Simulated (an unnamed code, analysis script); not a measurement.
Computed results, one entry a study.

```xyz
2
Lattice="3.187 0.000 0.000 0.000 3.187 0.000 0.000 0.000 3.187" Properties=species:S:1:pos:R:3 pbc="T T T" subject="Fixed-spin-moment curve of TaRu" method="PBE, PAW set soft_2; collinear runs at fixed total moment and in a field on the spins (and 4 further levels or steps)" program="unnamed code and analysis script 1" settings_of_one_run="cutoff 420 eV, 10×10×10 k-mesh, Fermi-Dirac occupations, smearing width 0.2 eV" cost="19 runs, 83 s in all on 1 thread of Intel Xeon Platinum 8375C at 2.90GHz (Ice Lake), shared host (the runs of this entry)" state_of_the_free_run="non-magnetic" net_moment_of_the_free_run="0 μB" energy_of_the_free_run_from_the_state_without_spin="0 meV a cell" lowest_of_the_fixed_moments_tried="M = 0 μB, 0 meV" dm_db_between_0_and_100_t="0.300 μB a cell per 1000 T"
Ta    1.593    1.593    1.593
Ru    0.000    0.000    0.000
```

[Logs and program files are shortened in this print: banners, set-up blocks, solver, clock and traceback lines can be left out without a mark of their own.]

[Logs are printed without paths, hosts, clocks, repeated set-up lines and the standing remarks that a program may print on its own settings, such as how far it seeks lower states.]

[Hosts, paths, dates, database ids (printed as entryN), source tags and the programs' standing remarks are cut or masked in the printed files.]
